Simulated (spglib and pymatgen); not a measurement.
# Zr2V3Ge4 in Pnma

Space group Pnma (No. 62); a = 6.648 Å, b = 12.758 Å, c = 6.764 Å, α = β = γ = 90.00°

```csv
atom,site,symmetry,x,y,z
Zr,8d,1,0.0098,0.0937,0.1730
V,4c,.m.,0.1644,0.2500,0.5096
V,8d,1,0.1600,0.6251,0.3359
Ge,4c,.m.,0.3079,0.2500,0.1405
Ge,8d,1,0.1777,0.0422,0.5452
Ge,4c,.m.,0.0350,0.2500,0.8735
```

Problem. Generate every atomic position in the conventional cell.

Solution. 36 atoms, in fractional coordinates:

```json
[
 {"atom": "Zr", "x": "0.0098", "y": "0.0937", "z": "0.1730"},
 {"atom": "Zr", "x": "0.0098", "y": "0.4063", "z": "0.1730"},
 {"atom": "Zr", "x": "0.4902", "y": "0.5937", "z": "0.6730"},
 {"atom": "Zr", "x": "0.4902", "y": "0.9063", "z": "0.6730"},
 {"atom": "Zr", "x": "0.5098", "y": "0.0937", "z": "0.3270"},
 {"atom": "Zr", "x": "0.5098", "y": "0.4063", "z": "0.3270"},
 {"atom": "Zr", "x": "0.9902", "y": "0.5937", "z": "0.8270"},
 {"atom": "Zr", "x": "0.9902", "y": "0.9063", "z": "0.8270"},
 {"atom": "V", "x": "0.1644", "y": "0.2500", "z": "0.5096"},
 {"atom": "V", "x": "0.3356", "y": "0.7500", "z": "0.0096"},
 {"atom": "V", "x": "0.6644", "y": "0.2500", "z": "0.9904"},
 {"atom": "V", "x": "0.8356", "y": "0.7500", "z": "0.4904"},
 {"atom": "V", "x": "0.1600", "y": "0.6250", "z": "0.3359"},
 {"atom": "V", "x": "0.1600", "y": "0.8750", "z": "0.3359"},
 {"atom": "V", "x": "0.3400", "y": "0.1250", "z": "0.8359"},
 {"atom": "V", "x": "0.3400", "y": "0.3750", "z": "0.8359"},
 {"atom": "V", "x": "0.6600", "y": "0.6250", "z": "0.1641"},
 {"atom": "V", "x": "0.6600", "y": "0.8750", "z": "0.1641"},
 {"atom": "V", "x": "0.8400", "y": "0.1250", "z": "0.6641"},
 {"atom": "V", "x": "0.8400", "y": "0.3750", "z": "0.6641"},
 {"atom": "Ge", "x": "0.1921", "y": "0.7500", "z": "0.6405"},
 {"atom": "Ge", "x": "0.3079", "y": "0.2500", "z": "0.1405"},
 {"atom": "Ge", "x": "0.6921", "y": "0.7500", "z": "0.8595"},
 {"atom": "Ge", "x": "0.8079", "y": "0.2500", "z": "0.3595"},
 {"atom": "Ge", "x": "0.1777", "y": "0.0422", "z": "0.5452"},
 {"atom": "Ge", "x": "0.1777", "y": "0.4578", "z": "0.5452"},
 {"atom": "Ge", "x": "0.3223", "y": "0.5422", "z": "0.0452"},
 {"atom": "Ge", "x": "0.3223", "y": "0.9578", "z": "0.0452"},
 {"atom": "Ge", "x": "0.6777", "y": "0.0422", "z": "0.9548"},
 {"atom": "Ge", "x": "0.6777", "y": "0.4578", "z": "0.9548"},
 {"atom": "Ge", "x": "0.8223", "y": "0.5422", "z": "0.4548"},
 {"atom": "Ge", "x": "0.8223", "y": "0.9578", "z": "0.4548"},
 {"atom": "Ge", "x": "0.0350", "y": "0.2500", "z": "0.8735"},
 {"atom": "Ge", "x": "0.4650", "y": "0.7500", "z": "0.3735"},
 {"atom": "Ge", "x": "0.5350", "y": "0.2500", "z": "0.6265"},
 {"atom": "Ge", "x": "0.9650", "y": "0.7500", "z": "0.1265"}
]
```

The structure is the DFT-relaxed one (GGA, GGA+U or r2SCAN) of Materials Project entry mp-1202025. By spglib and pymatgen, symprec 0.01 Å.
